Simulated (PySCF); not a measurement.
Gas-phase reaction: 2 GaCl₂ ⇌ 2 GaCl + Cl₂

Method: PySCF energies (xtb for GFN2) plus ideal-gas RRHO corrections (1 bar). † marks an energy on the PBE0/def2-TZVP geometry and frequencies; other levels use their own. CCSD(T) freezes the core. 6-31G* has spherical d functions here. Open shells (unrestricted): GaCl₂ (multiplicity 2); the rest are closed-shell singlets. GFN2 has no spin-polarisation term. B3LYP is the form with VWN-RPA correlation. Ga: all electrons, no relativistic terms. GaCl₂: computed as isolated molecules; such fragments, hydroxides, amides, oligomers or adducts are transient or little studied in the gas. CCSD(T) isn't extrapolated to the basis-set limit; its ΔH°(298 K) is 214.1 kJ in def2-SVP and 193.3 kJ in def2-TZVPP. The harmonic model lacks anharmonicity and excited electronic states, which grow with temperature; levels with a mode under 35 cm⁻¹ are left out. Soft modes under 120 cm⁻¹ make the harmonic entropy rough for GaCl₂.

ΔH° and ΔS° at 298 K: B3LYP/6-31G* 156 kJ, 96 J/K; CCSD(T)/def2-SVP† 214 kJ, 98 J/K; GFN2-xTB 148 kJ, 87 J/K; HF/6-31G* 263 kJ, 101 J/K.

Question: With the heat capacities included, give log10 K (1 bar) at 500, 800, 1000, 1800, 2000 K from B3LYP/6-31G*, CCSD(T)/def2-SVP†, GFN2-xTB, HF/6-31G*.

Answer: 
```csv
T (K),B3LYP/6-31G*,CCSD(T)/def2-SVP†,GFN2-xTB,HF/6-31G*
500,-11.3,-17.3,-11.0,-22.2
800,-5.2,-8.9,-5.2,-11.9
1000,-3.2,-6.2,-3.3,-8.5
1800,0.3,-1.3,0.0,-2.5
2000,0.7,-0.7,0.4,-1.8
```
